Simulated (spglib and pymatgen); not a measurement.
Total pair distribution g(r) of the ideal crystal, all pairs weighted alike, broadened by a Gaussian of σ = 0.08 Å:

(r (Å), g(r)): (1.9, 0.00); (2.0, 0.01); (2.1, 0.23); (2.2, 1.42); (2.3, 2.18); (2.4, 1.20); (2.5, 0.78); (2.6, 2.54); (2.7, 3.80); (2.8, 2.40); (2.9, 1.43); (3.0, 0.65); (3.1, 0.39); (3.2, 0.82); (3.3, 0.66); (3.4, 0.19); (3.5, 0.16); (3.6, 0.78); (3.7, 1.16); (3.8, 0.58); (3.9, 0.64); (4.0, 0.85); (4.1, 0.76); (4.2, 0.84); (4.3, 1.03); (4.4, 1.23); (4.5, 1.33); (4.6, 1.44); (4.7, 1.25); (4.8, 1.12); (4.9, 1.23); (5.0, 1.30); (5.1, 1.09); (5.2, 0.68); (5.3, 0.40); (5.4, 0.71); (5.5, 1.03); (5.6, 1.19); (5.7, 1.24); (5.8, 1.18); (5.9, 1.33); (6.0, 1.28)

**Question.** To which candidate does the pair distribution belong?
(A) Hf4CoP, P4/mcc (No. 124), a = b = 6.3567 Å, c = 5.3344 Å, α = β = γ = 90.00°
(B) HfMoP, P-62m (No. 189), a = b = 6.8972 Å, c = 3.4010 Å, α = β = 90.00°, γ = 120.00°
(C) HfFeP, Pnma (No. 62), a = 6.2059 Å, b = 3.7119 Å, c = 6.9476 Å, α = β = γ = 90.00°
(D) K(FeP)2, I4/mmm (No. 139), a = b = 3.7633 Å, c = 12.5648 Å, α = β = γ = 90.00°

**Answer.** C, HfFeP, Pnma (No. 62), a = 6.2059 Å, b = 3.7119 Å, c = 6.9476 Å, α = β = γ = 90.00°

Other candidates: K(FeP)2, DFT-relaxed, Materials Project mp-1206409; HfMoP, DFT-relaxed, Materials Project mp-7032; Hf4CoP, DFT-relaxed, Materials Project mp-1103031.

Coordinates from mp-22434 of the Materials Project (computed, not measured). By spglib and pymatgen, symprec 0.01 Å.
